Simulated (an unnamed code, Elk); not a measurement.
# How Fe2SbAs (model structure) absorbs and reflects light, part 2 of 3

Aim: the dielectric function of Fe2SbAs (model structure), and the optical constants that follow from it. The cell was made here by substitution or stacking, whether or not such a phase is known. It was built so: 1 of the 2 Sb atoms of the cell replaced by As in the P6_3/mmc structure of FeSb. The cell is first relaxed with the unnamed code.

Elk 11.2.3 (patched build); DFT, PBEsol, all-electron APW+lo, Dirac cores, scalar-relativistic bands, independent-particle optical response without local fields.

So far: Set-up; Relaxation.

## Step 3: Ground state

First the ground state: is it a metal or has it a gap?

This step: DFT, PBEsol, all-electron APW+lo, Dirac cores, scalar-relativistic bands, ground state (Elk 11.2.3 (patched build)).

File elk.in:

```
tasks
  0
  120

xctype
  22

nempty
  10

lorbcnd
  .true.

rgkmax
  7.0

spinpol
  .true.

reducebf
  0.5

swidth
  0.0018375

maxscl
  100

epsengy
  1e-05

sppath
  './'

avec
  7.1012087565 0.0000000053 0.0000000000
  -3.5506043828 6.1498271780 0.0000000000
  0.0000000000 0.0000000000 9.3117143737

atoms
  3
  'Sb.in'
  1
  0.3333333333 0.6666666667 0.2500000000   0.000 0.000 0.000
  'As.in'
  1
  0.6666666667 0.3333333333 0.7500000000   0.000 0.000 0.000
  'Fe.in'
  2
  1.0000000000 1.0000000000 0.5168750104   0.000 0.000 1.000
  0.0000000000 0.0000000000 0.9831249896   0.000 0.000 1.000

ngridk
  6 6 4
```

Command:

```console
> OMP_NUM_THREADS=2 elk
```

Numbers of over 12 decimals in the logs are rounded to 6 here.

What it wrote:

```text
┌─────────────────────────┐
│ Elk code version 11.2.3 │
└─────────────────────────┘

All units are atomic (Hartree, Bohr, etc.)

┌─────────────────────────────────────────────────┐
│ Ground-state run starting from atomic densities │
└─────────────────────────────────────────────────┘

Lattice vectors :
   7.101208757      0.5300000000E-08   0.000000000
  -3.550604383       6.149827178       0.000000000
   0.000000000       0.000000000       9.311714374

Reciprocal lattice vectors :
  0.8848050409      0.5108424294      -0.000000000
 -0.7625363415E-09   1.021684858       0.000000000
   0.000000000      -0.000000000      0.6747613871

Unit cell volume      :    406.6538025
Brillouin zone volume :   0.6099788369

Muffin-tin inner radius fraction :   0.1000000000E-01

Nuclei treated as point charges

Species : 1 (Sb)
 parameters loaded from : Sb.in
 name : antimony
 nuclear charge    :   -51.00000000
 electronic charge :    51.00000000
 atomic mass :    221954.9021
 muffin-tin radius :    2.599141041
 number of radial points in muffin-tin :   1193
 inner part over the whole radius :   0.9887027353E-02
 number on inner part of muffin-tin    :    850
 approximate nuclear radius :   0.8886795689E-04
 number of mesh points to nuclear radius :    429
 atomic positions (lattice), magnetic fields (Cartesian) :
  1 :   0.00000000  0.00000000  0.00000000    0.00000000  0.00000000  0.00000000

Species : 2 (As)
 parameters loaded from : As.in
 name : arsenic
 nuclear charge    :   -33.00000000
 electronic charge :    33.00000000
 atomic mass :    136573.7220
 muffin-tin radius :    2.400000000
 number of radial points in muffin-tin :    993
 inner part over the whole radius :   0.9862024899E-02
 number on inner part of muffin-tin    :    702
 approximate nuclear radius :   0.7712558785E-04
 number of mesh points to nuclear radius :    341
 atomic positions (lattice), magnetic fields (Cartesian) :
  1 :   0.33333333  0.66666667  0.50000000    0.00000000  0.00000000  0.00000000

Species : 3 (Fe)
 parameters loaded from : Fe.in
 name : iron
 nuclear charge    :   -26.00000000
 electronic charge :    26.00000000
 atomic mass :    101799.2075
 muffin-tin radius :    2.145084413
 number of radial points in muffin-tin :    993
 inner part over the whole radius :   0.9914924527E-02
 number on inner part of muffin-tin    :    698
 approximate nuclear radius :   0.7160107270E-04
 number of mesh points to nuclear radius :    334
 atomic positions (lattice), magnetic fields (Cartesian) :
  1 :   0.66666667  0.33333333  0.26687501    0.00000000  0.00000000  1.00000000
  2 :   0.66666667  0.33333333  0.73312499    0.00000000  0.00000000  1.00000000

Total number of atoms per unit cell :    4
Total muffin-tin volume :    214.1448358
 ratio of muffin-tin to unit cell volume :   0.5266023200

Spin treatment :
 spin-polarised
 global magnetic field (Cartesian) :    0.000000000       0.000000000       0.000000000
 collinear magnetisation in z-direction

Number of Bravais lattice symmetries :   24
Number of crystal symmetries         :   12
Crystal has no inversion symmetry
Complex Hermitian eigensolver will be used

k-point grid :      6     6     4
k-point offset :    0.000000000       0.000000000       0.000000000
k-point set is reduced with full crystal symmetry group
Total number of k-points :       30

Muffin-tin radius times maximum |G+k| :    7.000000000
 using average radius
Maximum |G+k| for APW functions       :    3.014217461
Maximum (1/2)|G+k|²                   :    4.542753450
Maximum |G| for potential and density :    12.00000000
Constant for pseudocharge density :    8
 order of it for each species :   15  15  15
 order of it for pair densities of each species (exact exchange by exxq0 0: 15) :   12  10   8
Radial integration step length :    1

G-vector grid sizes :     28    28    36
Number of G-vectors :    11921

Maximum angular momentum used for
 APW functions            :    8
 outer part of muffin-tin :    6
 inner part of muffin-tin :    2

Total nuclear charge    :   -136.0000000
Total core charge       :    74.00000000
Total valence charge    :    62.00000000
Total excess charge     :    0.000000000
Total electronic charge :    136.0000000

Effective Wigner radius, rₛ :   0.8937151224

Number of empty states         :     40
Total number of valence states :    144
Total number of core states    :     74

Conduction state local-orbitals added automatically
Third-order local-orbitals added for an l without core states : F
Total number of local-orbitals :    262

Exchange-correlation functional :     22     0     0
 PBEsol, Phys. Rev. Lett. 100, 136406 (2008)
 gradient requirement :    1
 generalised gradient approximation (GGA)

Smearing type :    3
 Fermi-Dirac
Smearing width :   0.1837500000E-02
Effective electronic temperature (K) :    580.2366081

Mixing type :    3
 Broyden mixing, J. Phys. A: Math. Gen. 17, L317 (1984)

Kohn-Sham potential initialised from atomic data

┌──────────────────────────────┐
│ Self-consistent loop started │
└──────────────────────────────┘

┌─────────────────┐
│ Loop number : 1 │
└─────────────────┘

Energies :
 Fermi                       :     0.195125
 sum of occupied eigenvalues :     -6703.0907193576
 electron kinetic            :      11728.330506150
 core electron kinetic       :      11114.508866100
 Coulomb                     :     -22652.046996374
 Coulomb potential           :     -17935.940305940
 nuclear-nuclear             :     -1471.3343877909
 electron-nuclear            :     -24466.947507547
 Hartree                     :      3286.2348989641
 Madelung                    :     -13684.076843404
 xc potential                :     -495.28455979901
 xc effective B-field        :    -0.123884
 external B-field            :      0.000000
 exchange                    :     -352.76207323813
 correlation                 :     -7.775584
 electron entropic           :    -0.10669690796176E-02
 total energy                :     -11284.255214152
 (external B-field energy excluded from total)

Density of states at Fermi energy :    96.68841682
 (states/Hartree/unit cell)

Estimated indirect band gap :   0.5443689848E-03
 from k-point 15 to k-point 17
Estimated direct band gap   :   0.3873314925E-02
 at k-point 16

Charges :
 core                        :    74.00000000
 valence                     :    62.00000000
 interstitial                :    5.457925762
 muffin-tins (core leakage)
  species : 1 (Sb)
   atom 1                    :    48.87187863     (  0.8775396346E-03)
  species : 2 (As)
   atom 1                    :    31.26756784     (  0.1530749066E-03)
  species : 3 (Fe)
   atom 1                    :    25.20131388     ( -0.2193665090E-06)
[...]
total charge                :    136.0000000
 error                       :   0.3351465391E-02

Moments :
 interstitial                :   0.8841529351E-01
 muffin-tins
  species : 1 (Sb)
   atom 1                    :   0.1172793409
  species : 2 (As)
   atom 1                    :   0.9213115416E-01
  species : 3 (Fe)
   atom 1                    :   -1.751268299
   atom 2                    :   -1.751268299
 total in muffin-tins        :   -3.293126102
 total moment                :   -3.204710809

┌─────────────────┐
│ Loop number : 2 │
└─────────────────┘

Energies :
 Fermi                       :     0.198667
 sum of occupied eigenvalues :     -6702.8872594535
 electron kinetic            :      11729.213046299
 core electron kinetic       :      11115.042513520
 Coulomb                     :     -22651.676013602
 Coulomb potential           :     -17936.316399924
 nuclear-nuclear             :     -1471.3343877909
 electron-nuclear            :     -24465.804303062
 Hartree                     :      3285.4626772519
 Madelung                    :     -13683.517813639
 xc potential                :     -495.62068000792
 xc effective B-field        :    -0.125297
 external B-field            :      0.000000
 exchange                    :     -352.70725336247
 correlation                 :     -7.775043
 electron entropic           :    -0.10774988670978E-02
 total energy                :     -11282.946341108
 (external B-field energy excluded from total)

Density of states at Fermi energy :    97.56657038
 (states/Hartree/unit cell)

Estimated indirect band gap :   0.5375346803E-03
 from k-point 15 to k-point 17
Estimated direct band gap   :   0.4002531012E-02
 at k-point 12

Charges :
 core                        :    74.00000000
 valence                     :    62.00000000
 interstitial                :    5.483365533
 muffin-tins (core leakage)
  species : 1 (Sb)
   atom 1                    :    48.89392538     (  0.8760556099E-03)
  species : 2 (As)
   atom 1                    :    31.28726152     (  0.1528622728E-03)
  species : 3 (Fe)
   atom 1                    :    25.16772378     ( -0.2193664201E-06)
   atom 2                    :    25.16772378     ( -0.2193664201E-06)
 total in muffin-tins        :    130.5166345
 total calculated charge     :    135.9966658
 total charge                :    136.0000000
 error                       :   0.3334165473E-02

Moments :
 interstitial                :   0.8765151242E-01
 muffin-tins
  species : 1 (Sb)
   atom 1                    :   0.1190312258
  species : 2 (As)
   atom 1                    :   0.9388436981E-01
  species : 3 (Fe)
   atom 1                    :   -1.761573728
   atom 2                    :   -1.761573728
 total in muffin-tins        :   -3.310231861
 total moment                :   -3.222580348

RMS change in Kohn-Sham potential (target) :    3.780320046     (  0.1000000000E-05)
Absolute change in total energy (target)   :    1.308873043     (  0.1000000000E-04)

[... 22 loops left out ...]

┌──────────────────┐
│ Loop number : 25 │
└──────────────────┘

Energies :
 Fermi                       :     0.354639
 sum of occupied eigenvalues :     -6687.1215049045
 electron kinetic            :      11725.722951038
 core electron kinetic       :      11115.142431838
 Coulomb                     :     -22649.472412003
 Coulomb potential           :     -17940.477136446
 nuclear-nuclear             :     -1471.3343877909
 electron-nuclear            :     -24456.861554195
 Hartree                     :      3278.7235299836
 Madelung                    :     -13679.233843780
 xc potential                :     -472.32659592805
 xc effective B-field        :    -0.40722845890114E-01
 external B-field            :      0.000000
 exchange                    :     -352.07811136534
 correlation                 :     -7.774981
 electron entropic           :    -0.11145531304514E-02
 total energy                :     -11283.603667866
 (external B-field energy excluded from total)

Density of states at Fermi energy :    100.7538824
 (states/Hartree/unit cell)

Estimated indirect band gap :   0.4335868829E-03
 from k-point 28 to k-point 18
Estimated direct band gap   :   0.4636465480E-02
 at k-point 18

Charges :
 core                        :    74.00000000
 valence                     :    62.00000000
 interstitial                :    5.805285705
 muffin-tins (core leakage)
  species : 1 (Sb)
   atom 1                    :    49.30310887     (  0.8207637934E-03)
  species : 2 (As)
   atom 1                    :    31.60476962     (  0.1449330806E-03)
  species : 3 (Fe)
   atom 1                    :    24.64341790     ( -0.2193669282E-06)
   atom 2                    :    24.64341790     ( -0.2193669282E-06)
 total in muffin-tins        :    130.1947143
 total calculated charge     :    135.9970846
 total charge                :    136.0000000
 error                       :   0.2915370904E-02

Moments :
 interstitial                :  -0.8896095422E-02
 muffin-tins
  species : 1 (Sb)
   atom 1                    :  -0.6584673277E-01
  species : 2 (As)
   atom 1                    :  -0.4634008052E-01
  species : 3 (Fe)
   atom 1                    :   0.9468328184
   atom 2                    :   0.9468328184
 total in muffin-tins        :    1.781478824
 total moment                :    1.772582728

RMS change in Kohn-Sham potential (target) :   0.1490964137E-06 (  0.1000000000E-05)
Absolute change in total energy (target)   :   0.2695363946E-05 (  0.1000000000E-04)

Convergence targets achieved

┌──────────────────┐
│ Loop number : 26 │
└──────────────────┘

Energies :
 Fermi                       :     0.354640
 sum of occupied eigenvalues :     -6687.1214997490
 electron kinetic            :      11725.722961287
 core electron kinetic       :      11115.142434736
 Coulomb                     :     -22649.472417437
 Coulomb potential           :     -17940.477132334
 nuclear-nuclear             :     -1471.3343877909
 electron-nuclear            :     -24456.861568937
 Hartree                     :      3278.7235392905
 Madelung                    :     -13679.233851270
 xc potential                :     -472.32660331399
 xc effective B-field        :    -0.40725150135361E-01
 external B-field            :      0.000000
 exchange                    :     -352.07811316274
 correlation                 :     -7.774981
 electron entropic           :    -0.11146037020164E-02
 total energy                :     -11283.603664763
 (external B-field energy excluded from total)

Density of states at Fermi energy :    100.7588893
 (states/Hartree/unit cell)

Estimated indirect band gap :   0.4349351248E-03
 from k-point 28 to k-point 18
Estimated direct band gap   :   0.4636323273E-02
 at k-point 18

Charges :
 core                        :    74.00000000
 valence                     :    62.00000000
 interstitial                :    5.805285432
 muffin-tins (core leakage)
  species : 1 (Sb)
   atom 1                    :    49.30310914     (  0.8207638285E-03)
  species : 2 (As)
   atom 1                    :    31.60477001     (  0.1449330950E-03)
  species : 3 (Fe)
   atom 1                    :    24.64341771     ( -0.2193671449E-06)
   atom 2                    :    24.64341771     ( -0.2193671449E-06)
 total in muffin-tins        :    130.1947146
 total calculated charge     :    135.9970846
 total charge                :    136.0000000
 error                       :   0.2915376001E-02

Moments :
 interstitial                :  -0.8897219485E-02
 muffin-tins
  species : 1 (Sb)
   atom 1                    :  -0.6584958371E-01
  species : 2 (As)
   atom 1                    :  -0.4634238961E-01
  species : 3 (Fe)
   atom 1                    :   0.9468658320
   atom 2                    :   0.9468658320
 total in muffin-tins        :    1.781539691
 total moment                :    1.772642471

┌──────────────────────────────┐
│ Self-consistent loop stopped │
└──────────────────────────────┘

Warning : core states of species 1 leak from the muffin-tin :   0.8207638285E-03

Warning : core states of species 2 leak from the muffin-tin :   0.1449330950E-03

Wrote STATE.OUT
```

Numbers from this step:

* total energy: -11284 Ha
* Fermi energy: 9.650 eV
* DOS at the Fermi level: 3.703 states/eV/cell
* total moment: 1.773 μB

There are states at the Fermi level within the smearing, so the occupations stay smeared and the carriers get a Drude term.

(Continued in part 3 of 3.)

[Machine, clock and banner lines and Python warnings are left out of the logs.]

[Logs are printed without paths, hosts, clocks, repeated set-up lines and the standing remarks that a program may print on its own settings, such as how far it seeks lower states.]

[Hosts, paths, dates, database ids (printed as entryN), source tags and the programs' standing remarks are cut or masked in the printed files.]
